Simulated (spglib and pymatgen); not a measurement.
KRuF₆: a form to analyse

A powder of KRuF6 is trigonal.

Simulated powder pattern, Fe Kα, λ = 1.93735 Å (kinematic, ideal powder, no thermal factors, no anomalous dispersion; the 18 strongest lines at most, above 1 %, up to 2θ = 90°):

| 2θ (°) | I/Imax (%) |
|---|---|
| 23.05 | 77 |
| 30.00 | 100 |
| 35.46 | 63 |
| 38.17 | 30 |
| 47.11 | 12 |
| 53.26 | 8.0 |
| 56.68 | 8.8 |
| 56.86 | 74 |
| 62.34 | 16 |
| 67.39 | 10 |
| 73.66 | 11 |
| 73.81 | 8.1 |
| 75.03 | 6.0 |
| 81.67 | 10 |
| 82.86 | 24 |
| 83.31 | 6.2 |
| 86.42 | 11 |
| 89.38 | 8.2 |

Question: Assign Miller indices and find the cell.

Answer: Centring R, a = 7.4862 Å, b = 7.4862 Å, c = 7.3020 Å, α = 90.00°, β = 90.00°, γ = 120.00°. Lines: 23.05° (1 0 -1 1), 30.00° (1 1 -2 0), 35.46° (0 1 -1 2), 38.17° (0 2 -2 1), 47.11° (2 0 -2 2), 53.26° (3 0 -3 0), 56.68° (1 1 -2 3), 56.86° (1 2 -3 2), 62.34° (2 2 -4 0), 67.39° (1 3 -4 1), 73.66° (0 3 -3 3)+(3 0 -3 3), 73.81° (3 1 -4 2), 75.03° (0 2 -2 4), 81.67° (0 4 -4 2), 82.86° (2 1 -3 4), 83.31° (3 2 -5 1), 86.42° (4 1 -5 0), 89.38° (2 3 -5 2). The structure behind the pattern has space group R-3m, hexagonal axes (No. 166); the lines alone need not fix it.

Structure: Materials Project mp-8013, relaxed with DFT. Analysis: spglib and pymatgen, 0.01 Å.
